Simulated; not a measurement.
Pulling on the Al1–F2 bond in AlF (multiplicity 1 held). Energies count from the point at 1.672 Å.


R- and RO- levels are restricted; in cc, def2 and unpolarised 6-31G sets they are followed outwards from rest. Unrestricted levels (U-) break spin symmetry where that is lower. Active spaces are followed from rest. Left out are points that failed, MP2 points that dive below the minimum, coupled-cluster points behind a jump of the amplitudes or a sharp parting from full CI or MRCI, small-basis points behind a change of solution, and semi-empirical points at long bonds. Curves can end on different states.

Frozen-core correlation.

The values were computed with an electronic-structure code (Gaussian basis) for Hartree–Fock, density functionals and correlated methods. Each number belongs to the level named beside it.

Energies in kcal/mol.

```csv
R (Å),R-HF/cc-pV(D+d)Z,U-MP2/cc-pV(D+d)Z,U-SCS-MP2/cc-pV(D+d)Z,U-CCSD(T)/cc-pV(D+d)Z,"FIC-MRCISD+Q on CASSCF(10,8)/cc-pV(D+d)Z"
1.337,64.2,69.7,69.6,69.5,69.3
1.504,(withheld),13.2,13.1,13.1,13.0
1.672,0.0,0.0,0.0,0.0,0.0
1.839,6.9,5.4,5.5,5.4,5.4
2.006,21.1,18.8,18.8,18.6,18.7
2.257,45.9,43.6,43.4,42.9,43.1
2.507,69.5,67.7,67.4,66.4,66.9
2.925,(withheld),101.1,100.4,98.2,99.3
3.343,125.1,144.1,141.2,124.2,123.1
3.845,146.3,150.2,146.7,139.8,136.3
4.513,166.2,152.2,148.5,144.6,143.0
5.349,182.0,152.8,149.0,145.5,144.7
6.686,left out,153.0,149.2,145.6,145.0
```

Q: Some entries are withheld; supply them.

A: 
- 2.925, R-HF/cc-pV(D+d)Z: 101.4
- 1.504, R-HF/cc-pV(D+d)Z: 10.8

Doubts at one or more of the structures used: a restricted determinant that unrestricted orbitals would lower (R-HF/cc-pV(D+d)Z); a spin-contaminated determinant (U-MP2/cc-pV(D+d)Z, U-SCS-MP2/cc-pV(D+d)Z, U-CCSD(T)/cc-pV(D+d)Z); T1 above 0.05 (U-CCSD(T)/cc-pV(D+d)Z).

The program is a quantum-chemistry and plane-wave code.
